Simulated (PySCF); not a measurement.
Gas-phase reaction: 2 c-Si3H6 + 3 SiO2 → 3 Si2O2 + 3 SiH4

Computed with PySCF and rigid-rotor harmonic-oscillator thermochemistry at 1 bar. † marks an energy on the PBE0/def2-TZVP geometry and frequencies. MP2 freezes the core. All species are closed-shell singlets. B3LYP is the form with VWN-RPA correlation. c-Si3H6, Si2O2: computed as isolated molecules; such fragments, hydroxides, amides, oligomers or adducts are transient or little studied in the gas. MP2 isn't extrapolated to the basis-set limit; its ΔH°(298 K) is -752.7 kJ in def2-SVP and -784.7 kJ in def2-TZVPP. The harmonic model lacks anharmonicity and excited electronic states, which grow with temperature; levels with a mode under 35 cm⁻¹ are left out.

ΔH° and ΔS° at 298 K: B3LYP/def2-TZVP† -848 kJ, 117 J/K; HF/def2-TZVP† -1083 kJ, 117 J/K; M06-2X/def2-TZVP† -960 kJ, 117 J/K; MP2/def2-SVP† -753 kJ, 117 J/K; PBE0/def2-SVP† -758 kJ, 117 J/K.

### Question
With the heat capacities included, give log10 K (1 bar) at 500, 1000, 1200, 1400, 2000 K from B3LYP/def2-TZVP†, HF/def2-TZVP†, M06-2X/def2-TZVP†, MP2/def2-SVP†, PBE0/def2-SVP†.

### Answer
| T (K) | B3LYP/def2-TZVP† | HF/def2-TZVP† | M06-2X/def2-TZVP† | MP2/def2-SVP† | PBE0/def2-SVP† |
|---|---|---|---|---|---|
| 500 | 94.5 | 119.0 | 106.2 | 84.5 | 85.0 |
| 1000 | 49.3 | 61.6 | 55.2 | 44.4 | 44.6 |
| 1200 | 41.7 | 51.9 | 46.6 | 37.6 | 37.8 |
| 1400 | 36.2 | 45.0 | 40.4 | 32.7 | 32.9 |
| 2000 | 26.2 | 32.4 | 29.1 | 23.7 | 23.9 |
